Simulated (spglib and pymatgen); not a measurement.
Ti6Sn5 structure problem

Ti$_{6}$Sn$_{5}$: hexagonal, a = 9.2805 Å, b = 9.2805 Å, c = 5.6912 Å, α = 90.00°, β = 90.00°, γ = 120.00°.

### Question
Give the spacings of the planes (212) and (-2 0 3) and the angle between them.

### Answer
d(212) = 2.077 Å, d(-2 0 3) = 1.716 Å, angle between normals 67.4°; both lie in the zone [3 -10 2].

### Question
Give the spacings of the planes (-1 2 -1) and (0 -2 3) and the angle between them.

### Answer
d(-1 2 -1) = 3.596 Å, d(0 -2 3) = 1.716 Å, angle between normals 149.1°; both lie in the zone [432].

### Question
Give the spacings of the planes (-1 3 -1) and (120) and the angle between them.

### Answer
d(-1 3 -1) = 2.680 Å, d(120) = 3.038 Å, angle between normals 46.1°; both lie in the zone [2 -1 -5].

Coordinates from mp-20382 of the Materials Project (computed, not measured). Worked out with spglib and pymatgen to 0.01 Å.
